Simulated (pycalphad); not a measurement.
An equivalent pycalphad script:

```python
from pycalphad import Database, equilibrium, calculate, variables as v
import numpy as np
db = Database('COST507.tdb')
comps = ['ZN', 'CU', 'VA']
phases = ['BCC_B2', 'CUZN_GAMMA', 'FCC_A1', 'HCP_A3', 'HCP_ZN', 'LIQUID']
eq = equilibrium(db, comps, phases, {v.X('CU'): 0.479, v.T: np.arange(1450, 349, -40), v.P: 101325, v.N: 1}, output=['HM', 'SM'])
```

Source of the numbers: pycalphad with the COST 507 light-alloy database (1999); pressure 1 atm. No gas phase is included, though pure Zn would boil below 1450 K. The database dates from 1999; later assessments differ in places, in temperatures and in the compounds included. Amounts are mole fractions of atoms. Diffusion is slow at the low end, where real alloys seldom reach equilibrium.

Results at three of the temperatures:

```
T = 1330.00 K, P = 101325 Pa, N = 1 mol of atoms
G = -92915 J/mol, H = 29630 J/mol, S = 92.14 J/(mol K)  (SER reference)
chemical potentials (J/mol): Zn -100423, Cu -84750
phase             fraction      x(Zn)      x(Cu)
LIQUID              1.0000     0.5210     0.4790
```

```
T = 1210.00 K, P = 101325 Pa, N = 1 mol of atoms
G = -82032 J/mol, H = 25910 J/mol, S = 89.21 J/(mol K)  (SER reference)
chemical potentials (J/mol): Zn -89025, Cu -74426
phase             fraction      x(Zn)      x(Cu)
LIQUID              1.0000     0.5210     0.4790
```

```
T = 1130.00 K, P = 101325 Pa, N = 1 mol of atoms
G = -74982 J/mol, H = 20326 J/mol, S = 84.34 J/(mol K)  (SER reference)
chemical potentials (J/mol): Zn -81208, Cu -68211
phase             fraction      x(Zn)      x(Cu)
LIQUID              0.6697     0.5301     0.4699
BCC_A2              0.3303     0.5024     0.4976
```

Changes of the phase set, refined by bisection:

```csv
T (K),phases above,phases below
1132.9,LIQUID,BCC_A2 + LIQUID
1123.3,BCC_A2 + LIQUID,BCC_A2
937.8,BCC_A2,BCC_A2 + CUZN_GAMMA
733.9,BCC_A2 + CUZN_GAMMA,BCC_B2 + CUZN_GAMMA
```

Database names, with the compositions (at.%) that they take in these runs: CUZN_GAMMA: Zn 56-61 Cu 39-44. BCC_A2 is bcc; BCC_B2 is ordered bcc (B2). In Cu-Zn the hcp model also describes the ε phase near CuZn₄.
